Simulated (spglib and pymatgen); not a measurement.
Simulated powder pattern, Cu Kα1, λ = 1.54056 Å (kinematic, ideal powder, no thermal factors, no anomalous dispersion; the 14 strongest lines at most, above 1 %, up to 2θ = 90°):

```json
[
 {"2θ (°)": "14.78", "I/Imax (%)": "3.6"},
 {"2θ (°)": "29.81", "I/Imax (%)": "25"},
 {"2θ (°)": "34.83", "I/Imax (%)": "100"},
 {"2θ (°)": "35.64", "I/Imax (%)": "21"},
 {"2θ (°)": "47.13", "I/Imax (%)": "14"},
 {"2θ (°)": "52.92", "I/Imax (%)": "20"},
 {"2θ (°)": "61.93", "I/Imax (%)": "3.1"},
 {"2θ (°)": "63.50", "I/Imax (%)": "18"},
 {"2θ (°)": "64.93", "I/Imax (%)": "16"},
 {"2θ (°)": "65.44", "I/Imax (%)": "21"},
 {"2θ (°)": "73.54", "I/Imax (%)": "3.8"},
 {"2θ (°)": "83.20", "I/Imax (%)": "2.9"},
 {"2θ (°)": "87.18", "I/Imax (%)": "7.7"},
 {"2θ (°)": "88.47", "I/Imax (%)": "14"}
]
```

Problem. To which candidate does the pattern belong?
A) LaHg3, P6₃/mmc (No. 194), a = b = 6.9150 Å, c = 5.0339 Å, α = β = 90.00°, γ = 120.00°
B) LaAs2, P2₁/c (No. 14), a = 4.2601 Å, b = 6.9821 Å, c = 10.7274 Å, α = γ = 90.00°, β = 106.65°
C) LaHg2, P6/mmm (No. 191), a = b = 5.0648 Å, c = 3.5561 Å, α = β = 90.00°, γ = 120.00°
D) LaBr2, P6₃/mmc (No. 194), a = b = 4.1369 Å, c = 15.2666 Å, α = β = 90.00°, γ = 120.00°

Solution. A, LaHg3, P6₃/mmc (No. 194), a = b = 6.9150 Å, c = 5.0339 Å, α = β = 90.00°, γ = 120.00°

Other candidates: LaBr2, DFT-relaxed, Materials Project mp-28572; LaHg2, DFT-relaxed, Materials Project mp-11463; LaAs2, DFT-relaxed, Materials Project mp-1102055.

Coordinates from mp-862332 of the Materials Project (computed, not measured). Analysis: spglib and pymatgen, 0.01 Å.
